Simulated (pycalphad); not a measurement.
## Freezing of Al-Sn-Zn alloys with rising Zn

Computed with pycalphad from the COST 507 light-alloy database (1999), at 1 atm. The database dates from 1999; later assessments differ in places, in temperatures and in the compounds included. Phase fractions are per mole of atoms.

Scheil-Gulliver runs (no diffusion in the solid, steps of 2 K) beside full equilibrium.

```
alloy                      liquidus (K)  Scheil, half solid (K)  Scheil, 80 % solid (K)  Scheil, invariant end (K)  liquid left at that end  equilibrium solidus (K)
-------------------------  ------------  ----------------------  ----------------------  -------------------------  -----------------------  -----------------------
Al-41.34Sn-9.576Zn (wt.%)           859                     830                     565                        471                     0.17                      471
Al-40.21Sn-13.96Zn (wt.%)           851                     815                     516                        471                     0.18                      471
Al-39.14Sn-18.12Zn (wt.%)           843                     798                     516                        471                     0.18                      471
```
